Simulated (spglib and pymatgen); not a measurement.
NdScGe: tetragonal, a = 4.3182 Å, b = 4.3182 Å, c = 16.0040 Å, α = 90.00°, β = 90.00°, γ = 90.00°.

Task: Compute d for (323) and (-2 3 0) and their interplanar angle.

Result: d(323) = 1.169 Å, d(-2 3 0) = 1.198 Å, angle between normals 90.0°; both lie in the zone [-9 -6 13].

Task: Compute d for (-1 2 -1) and (223) and their interplanar angle.

Result: d(-1 2 -1) = 1.917 Å, d(223) = 1.468 Å, angle between normals 74.4°; both lie in the zone [8 1 -6].

Task: Compute d for (321) and (203) and their interplanar angle.

Result: d(321) = 1.194 Å, d(203) = 2.001 Å, angle between normals 37.1°; both lie in the zone [6 -7 -4].

The structure is the DFT-relaxed one (GGA, GGA+U or r2SCAN) of Materials Project entry mp-4854. By spglib and pymatgen, symprec 0.01 Å.
